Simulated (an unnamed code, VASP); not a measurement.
# Si2NiPt (random alloy of the MnP-type NiSi-PtSi line, x = 0.5) in two plane-wave programs

Aim: how closely do two programs agree when they are given the same cell, functional and k mesh? Of the first pair: The structure shown is the start of the unnamed-code relaxation below; VASP solves that cell, so the two are compared at the walk's first step.

Method: plane waves, with VASP 6.6.1 beside it; PBE, in the unnamed code.

### 1. Set-up

The cell holds 64 atoms: 16 Pt, 16 Ni and 32 Si. Its edges and angles: a = 10.850 Å, b = 6.980 Å, c = 11.630 Å, α = 90.0°, β = 90.0°, γ = 90.0°. It derives from SiNi (MnP-type NiSi-PtSi), repeated 2×2×2. MnP-type NiSi-PtSi: 64 atoms, 16 of 32 Ni sites given to Pt at random, cell and internal coordinates interpolated linearly between the end members (Vegard's rule); (so at first; earlier steps may have moved the atoms), displaced by a Gaussian of 0.02 A. Lattice constants are starting values near those of PBE.

### 2. The unnamed code: relaxation, PBE

The unnamed code runs on its default PAW (the set named soft_2) files.

The two programs are compared at the cell with which this relaxation starts, whose forces are those of its first step.

The input, input.yaml:

```yaml
crystal:
  lattice:
    - [10.85, 0.0, 0.0]
    - [0.0, 6.98, 0.0]
    - [0.0, 0.0, 11.63]
  atoms:
    - { symbol: Pt, position: [0.00689, 0.12325, 0.09284] }
    - { symbol: Ni, position: [0.24412, 0.37748, 0.33979] }
    - { symbol: Ni, position: [0.49932, 0.37282, 0.4068] }
    - { symbol: Ni, position: [0.25344, 0.12919, 0.15271] }
    - { symbol: Si, position: [0.08891, 0.1239, 0.29525] }
    - { symbol: Si, position: [0.15847, 0.37451, 0.04179] }
    - { symbol: Si, position: [0.41058, 0.37667, 0.20481] }
    - { symbol: Si, position: [0.34161, 0.12758, 0.45756] }
    - { symbol: Pt, position: [0.00556, 0.12304, 0.59354] }
    - { symbol: Ni, position: [0.24438, 0.37423, 0.84466] }
    - { symbol: Ni, position: [0.49483, 0.37386, 0.90507] }
    - { symbol: Ni, position: [0.25234, 0.12308, 0.65623] }
    - { symbol: Si, position: [0.08744, 0.12567, 0.79615] }
    - { symbol: Si, position: [0.16187, 0.37445, 0.54177] }
    - { symbol: Si, position: [0.40912, 0.37985, 0.70679] }
    - { symbol: Si, position: [0.33833, 0.12555, 0.96031] }
    - { symbol: Ni, position: [0.00412, 0.62677, 0.09427] }
    - { symbol: Ni, position: [0.24545, 0.87173, 0.34315] }
    - { symbol: Pt, position: [0.49571, 0.87668, 0.40769] }
    - { symbol: Pt, position: [0.25562, 0.62582, 0.15777] }
    - { symbol: Si, position: [0.08811, 0.62859, 0.29418] }
    - { symbol: Si, position: [0.15995, 0.8764, 0.04317] }
    - { symbol: Si, position: [0.41259, 0.87935, 0.21046] }
    - { symbol: Si, position: [0.33693, 0.62086, 0.45583] }
    - { symbol: Ni, position: [0.00419, 0.62751, 0.59429] }
    - { symbol: Pt, position: [0.24237, 0.87412, 0.84517] }
    - { symbol: Ni, position: [0.49652, 0.87718, 0.90587] }
    - { symbol: Ni, position: [0.25353, 0.62553, 0.65696] }
    - { symbol: Si, position: [0.08987, 0.62534, 0.79215] }
    - { symbol: Si, position: [0.1612, 0.87535, 0.54524] }
    - { symbol: Si, position: [0.41271, 0.87553, 0.70605] }
    - { symbol: Si, position: [0.33832, 0.62621, 0.95683] }
    - { symbol: Ni, position: [0.50327, 0.12512, 0.09268] }
    - { symbol: Pt, position: [0.74739, 0.37372, 0.34586] }
    - { symbol: Pt, position: [0.99684, 0.3767, 0.40437] }
    - { symbol: Pt, position: [0.75421, 0.12712, 0.15461] }
    - { symbol: Si, position: [0.58901, 0.12509, 0.29094] }
    - { symbol: Si, position: [0.66108, 0.37742, 0.04182] }
    - { symbol: Si, position: [0.91115, 0.37124, 0.20663] }
    - { symbol: Si, position: [0.83652, 0.12821, 0.4574] }
    - { symbol: Ni, position: [0.50385, 0.12278, 0.59594] }
    - { symbol: Pt, position: [0.74973, 0.36968, 0.84588] }
    - { symbol: Pt, position: [0.9991, 0.37597, 0.90419] }
    - { symbol: Ni, position: [0.75549, 0.12448, 0.65521] }
    - { symbol: Si, position: [0.58723, 0.12658, 0.79466] }
    - { symbol: Si, position: [0.65935, 0.37649, 0.54133] }
    - { symbol: Si, position: [0.91198, 0.37513, 0.70638] }
    - { symbol: Si, position: [0.83931, 0.12749, 0.95799] }
    - { symbol: Pt, position: [0.50488, 0.62539, 0.09388] }
    - { symbol: Pt, position: [0.74724, 0.87567, 0.34492] }
    - { symbol: Ni, position: [0.99553, 0.86802, 0.40804] }
    - { symbol: Pt, position: [0.75793, 0.62626, 0.15608] }
    - { symbol: Si, position: [0.58925, 0.62466, 0.29333] }
    - { symbol: Si, position: [0.65843, 0.87352, 0.04159] }
    - { symbol: Si, position: [0.91096, 0.87415, 0.20755] }
    - { symbol: Si, position: [0.83918, 0.62783, 0.45707] }
    - { symbol: Pt, position: [0.50794, 0.61957, 0.59264] }
    - { symbol: Pt, position: [0.74776, 0.88224, 0.84332] }
    - { symbol: Ni, position: [0.99618, 0.87435, 0.90854] }
    - { symbol: Pt, position: [0.75337, 0.62695, 0.6557] }
    - { symbol: Si, position: [0.58715, 0.6259, 0.79417] }
    - { symbol: Si, position: [0.66288, 0.87468, 0.54224] }
    - { symbol: Si, position: [0.91154, 0.87569, 0.70718] }
    - { symbol: Si, position: [0.83937, 0.62832, 0.95734] }
kpoints:
  mp_grid: { grid: [2, 3, 2] }
hamiltonian:
  xc: pbe
scf:
  occupations: { method: fermi_dirac, width: 0.1 }
output:
  forces: true
relax:
  f_tol: 0.04
  max_steps: 150
  cell: {}
```

Started as:

```sh
dft run input.yaml --threads 6 --pin off --max-ram 102400MiB --backend cuda --events-out ev --progress --plain --runs-dir out
```

Numbers of over 12 decimals in the logs are rounded to 6 here.

Output:

```text
Engine: dft, x86_64-unknown-linux-gnu
Pseudopotentials: kind: paw
Pseudopotential: Pt, paw, valence charge 18, recommended cutoff 420 eV (normal), Pt.paw
Pseudopotential: Ni, paw, valence charge 18, recommended cutoff 420 eV (normal), Ni.paw
Pseudopotential: Si, paw, valence charge 4, recommended cutoff 420 eV (normal), Si.paw
Functional definition: PBE
  parameter kappa = 0.804
  parameter beta = 0.066725
  exchange = pbe_x(kappa = kappa, mu = beta*pi^2/3)
  correlation = pbe_c(beta = beta)
concurrent solve slots: 4 of 6 are kept, ahead of what memory takes: no pass of the eigensolver takes more rounds on 4
device memory: the entry about to start is reckoned to put 15.2 GiB on a device that reports 78.6 GiB free
GPU FFT provider: cuFFT
GPU libraries: cuBLAS 13.8.2, cuFFT 12.4.0, cuSOLVER 12.3.4
Crystal: 64 atoms, lattice volume = 880.775 Å³
Basis set: ecut = 420 eV, 17237 PW (Γ), exchange–correlation on 150×96×160 points (8 copies of the dense FFT grid, shifted against one another)
Bands: 423, of which v1, the nominal top of the filled ones, is band 352 counted from 1 (351 counted from 0)
Symmetry: 1 space group operations
Space group: P1 (ITA 1), of the structure as read, at distance tolerance 9.6e-5 Å
k-points: 8 of 12 (time reversal used)
Non-local potential: Pt, projectors of the file, l = 0: 3, l = 1: 2, l = 2: 2, l = 3: 1
Non-local potential: Ni, projectors of the file, l = 0: 3, l = 1: 2, l = 2: 3, l = 3: 1
Non-local potential: Si, projectors of the file, l = 0: 2, l = 1: 2, l = 2: 2
PAW form: soft (Blöchl's): semilocal exchange-correlation on the pseudo side does not see the compensation charge
PAW one-centre angular grid: Pt, 590 points (default); XC on 64 Gauss nodes
PAW one-centre angular grid: Ni, 590 points (default); XC on 64 Gauss nodes
PAW one-centre angular grid: Si, 110 points (default); XC on 64 Gauss nodes
Initial density: superposition of atomic densities (neutral atoms: chi_scale 0, normalization atom), corrected by the library's trained network
Initial wavefunctions: pseudopotential atomic-orbital guess
GPU buffer pool allocated for 288000 grid points (all kernels)
GPU transforms: local potential and band sums: pruned to the plane-wave sphere, on 75×45×80
Functional: x = pbe(κ = 0.804, μ = 0.219515), c = pbe(β = 0.066725)
SCF iter   1: F=—  HF=-314184.314561 eV  |F-HF|=—  |Δ(HF+E_count)|=         —  Δρ=5.10e-3  dr2=3.51e-1  ethr=1.77e-3  ⟨swp⟩=5.5  Hψ=12634  notcnv=0  defer=84
preconditioner: auto → Kerker (q_TF=auto, 2.628 Å⁻¹)  [metal: Δε(μ)=0.029 eV  Ē_g=7.483 eV  σ=0.100 eV  W_gap=0.07  n_scr=272 (ndim 8)  ℏωp=26.5 eV  f_vac=0.000  D(μ)=14.95/eV (n_scr^D=74)]
SCF iter   2: F=—  HF=-314184.308680 eV  |F-HF|=—  |Δ(HF+E_count)|=   5.88e-3  Δρ=2.36e-3  dr2=1.36e-1  ethr=4.98e-5  ⟨swp⟩=1.9  Hψ=3986  notcnv=0  defer=115
SCF iter   3: F=—  HF=-314184.309555 eV  |F-HF|=—  |Δ(HF+E_count)|=   8.75e-4  Δρ=1.10e-3  dr2=3.63e-2  ethr=1.94e-5  ⟨swp⟩=1.1  Hψ=3150  notcnv=0  defer=115
SCF iter   4: F=—  HF=-314184.311782 eV  |F-HF|=—  |Δ(HF+E_count)|=   2.23e-3  Δρ=2.79e-4  dr2=5.48e-3  ethr=5.15e-6  ⟨swp⟩=1.1  Hψ=3150  notcnv=0  defer=115
SCF iter   5: F=—  HF=-314184.315394 eV  |F-HF|=—  |Δ(HF+E_count)|=   3.61e-3  Δρ=1.30e-4  dr2=5.21e-4  ethr=7.79e-7  ⟨swp⟩=1.4  Hψ=3162  notcnv=0  defer=115
SCF iter   6: F=—  HF=-314184.302121 eV  |F-HF|=—  |Δ(HF+E_count)|=   1.33e-2  Δρ=8.46e-5  dr2=8.47e-5  ethr=7.40e-8  ⟨swp⟩=2.5  Hψ=4813  notcnv=0  defer=115
SCF iter   7: F=—  HF=-314184.308606 eV  |F-HF|=—  |Δ(HF+E_count)|=   6.48e-3  Δρ=5.03e-5  dr2=1.68e-5  ethr=1.20e-8  ⟨swp⟩=2.0  Hψ=4205  notcnv=0  defer=120
SCF iter   8: F=—  HF=-314184.308604 eV  |F-HF|=—  |Δ(HF+E_count)|=   1.71e-6  Δρ=5.85e-6  dr2=5.31e-7  ethr=2.38e-9  ⟨swp⟩=2.0  Hψ=5788  notcnv=0  defer=125
SCF iter   9: F=—  HF=-314184.308604 eV  |F-HF|=—  |Δ(HF+E_count)|=   4.66e-9  Δρ=3.60e-6  dr2=1.60e-7  ethr=1.42e-11  ⟨swp⟩=4.0  Hψ=10546  notcnv=0
SCF iter  10: F=-314184.308604 eV  HF=-314184.308604 eV  |F-HF|=9.31e-9  |Δ(HF+E_count)|=   5.47e-9  Δρ=7.43e-7  dr2=9.88e-9  ethr=1.42e-11  ⟨swp⟩=3.0  Hψ=9059  notcnv=0
SCF 1 converged in 10 iterations: F = -314184.308604 eV  dr2 = 9.88e-9
  greatest PAW one-centre occupation: 1.001 electrons in one spin orbital (limit 2), on the Ni atom at site 16 (counted from 0), in its partial waves of l = 1
relax step   1: F+E_penalty+E_count = -314184.30860434 eV  Δ(F+E_penalty+E_count) = +0.000e0 eV  max|allowed force component| = 1.630e0 eV/Å  Δτ_max = 0.0000 Å  P = +2.935 GPa  Ω = 880.775 Å³  (10 SCF iters, dr2 threshold 1.00e-7 eV, accepted)
concurrent solve slots: 4 of 6 are kept, ahead of what memory takes: no pass of the eigensolver takes more rounds on 4
device memory: the entry about to start is reckoned to put 14.4 GiB (of the 15.2 GiB reckoned in all, the device holds 0.9 GiB already) on a device that reports 77.7 GiB free
GPU FFT provider: cuFFT
[...]
--- Relaxed structure (6 steps of the walk, 6 accepted, 1 SCFs on fresh bases) ---
  F+E_penalty+E_count = -314187.37805166 eV   max|allowed force component| = 1.946e-3 eV/Å   (the final SCF, on the basis selected at the relaxed cell)
  cell:  # Å, volume = 887.1203 Å³
    - [10.849887, -0.020631, 0.00468283]
    - [-0.013272, 6.960990, -0.00216611]
    - [0.00501948, -0.00360916, 11.745946]
  atoms:
    - { symbol: Pt, position: [0.00673916, 0.121456, 0.098231] }
    - { symbol: Ni, position: [0.250725, 0.367926, 0.348990] }
    - { symbol: Ni, position: [0.490320, 0.370317, 0.407176] }
    - { symbol: Ni, position: [0.255303, 0.125029, 0.155778] }
    - { symbol: Si, position: [0.103303, 0.116108, 0.297374] }
    - { symbol: Si, position: [0.172149, 0.366374, 0.036650] }
    - { symbol: Si, position: [0.406806, 0.362067, 0.218058] }
    - { symbol: Si, position: [0.334081, 0.127372, 0.464829] }
    - { symbol: Pt, position: [0.00314409, 0.117313, 0.598225] }
    - { symbol: Ni, position: [0.249690, 0.368130, 0.842938] }
    - { symbol: Ni, position: [0.493450, 0.364087, 0.901720] }
    - { symbol: Ni, position: [0.253744, 0.123308, 0.654079] }
    - { symbol: Si, position: [0.094663, 0.119463, 0.791986] }
    - { symbol: Si, position: [0.170205, 0.377720, 0.546604] }
    - { symbol: Si, position: [0.403106, 0.361658, 0.711839] }
    - { symbol: Si, position: [0.341767, 0.133823, 0.964174] }
    - { symbol: Ni, position: [0.00482996, 0.631008, 0.095117] }
    - { symbol: Ni, position: [0.248145, 0.876684, 0.346711] }
    - { symbol: Pt, position: [0.494449, 0.882736, 0.403180] }
    - { symbol: Pt, position: [0.247995, 0.622205, 0.156168] }
    - { symbol: Si, position: [0.090479, 0.638210, 0.293744] }
    - { symbol: Si, position: [0.161182, 0.877437, 0.040869] }
    - { symbol: Si, position: [0.402862, 0.888729, 0.204945] }
    - { symbol: Si, position: [0.330452, 0.620953, 0.456408] }
    - { symbol: Ni, position: [0.010436, 0.630173, 0.594029] }
    - { symbol: Pt, position: [0.251650, 0.876967, 0.845300] }
    - { symbol: Ni, position: [0.496210, 0.884612, 0.901802] }
    - { symbol: Ni, position: [0.250689, 0.627208, 0.653460] }
    - { symbol: Si, position: [0.092506, 0.633020, 0.781376] }
    - { symbol: Si, position: [0.167018, 0.871384, 0.536828] }
    - { symbol: Si, position: [0.411932, 0.888072, 0.704874] }
    - { symbol: Si, position: [0.345348, 0.610837, 0.945254] }
    - { symbol: Ni, position: [0.497920, 0.130106, 0.093789] }
    - { symbol: Pt, position: [0.746809, 0.377548, 0.348902] }
    - { symbol: Pt, position: [1.007421, 0.377716, 0.406010] }
    - { symbol: Pt, position: [0.746505, 0.126396, 0.151148] }
    - { symbol: Si, position: [0.578785, 0.138498, 0.285900] }
    - { symbol: Si, position: [0.653415, 0.372337, 0.035137] }
    - { symbol: Si, position: [0.917182, 0.385733, 0.207834] }
    - { symbol: Si, position: [0.835349, 0.124765, 0.467373] }
    - { symbol: Ni, position: [0.498690, 0.131855, 0.593821] }
    - { symbol: Pt, position: [0.746014, 0.373156, 0.843818] }
    - { symbol: Pt, position: [1.006097, 0.383610, 0.902755] }
    - { symbol: Ni, position: [0.747248, 0.130416, 0.653699] }
    - { symbol: Si, position: [0.581668, 0.126345, 0.781811] }
    - { symbol: Si, position: [0.652359, 0.363960, 0.541916] }
    - { symbol: Si, position: [0.913751, 0.384005, 0.702287] }
    - { symbol: Si, position: [0.844606, 0.122777, 0.956736] }
    - { symbol: Pt, position: [0.497099, 0.620987, 0.093352] }
    - { symbol: Pt, position: [0.753490, 0.875047, 0.348875] }
    - { symbol: Ni, position: [1.004723, 0.874933, 0.407622] }
    - { symbol: Pt, position: [0.752416, 0.628038, 0.151552] }
    - { symbol: Si, position: [0.581697, 0.615356, 0.295589] }
    - { symbol: Si, position: [0.648827, 0.880695, 0.037540] }
    - { symbol: Si, position: [0.922256, 0.865695, 0.216794] }
    - { symbol: Si, position: [0.848927, 0.629987, 0.463858] }
    - { symbol: Pt, position: [0.492109, 0.617733, 0.596199] }
    - { symbol: Pt, position: [0.746411, 0.878842, 0.844775] }
    - { symbol: Ni, position: [1.001073, 0.869240, 0.905812] }
    - { symbol: Pt, position: [0.750278, 0.627022, 0.651760] }
    - { symbol: Si, position: [0.578258, 0.624046, 0.796869] }
    - { symbol: Si, position: [0.656338, 0.891490, 0.546623] }
    - { symbol: Si, position: [0.919724, 0.862864, 0.714813] }
    - { symbol: Si, position: [0.846677, 0.630933, 0.960945] }
```

It took 17 s on 1 × NVIDIA H100 80GB HBM3 with 6 threads of AMD EPYC 7R13 (Zen 3), shared host; peak memory 1.4 GiB.

(Part 1 of 2 ends here.)

[Lines on the potential files, build, host, timing and source positions are cut from VASP's logs without a mark.]

[Logs are printed without paths, hosts, clocks, repeated set-up lines and the standing remarks that a program may print on its own settings, such as how far it seeks lower states.]

[Hosts, paths, dates, database ids (printed as entryN), source tags and the programs' standing remarks are cut or masked in the printed files.]

[VASP runs that did not converge can be left out without a line of their own.]
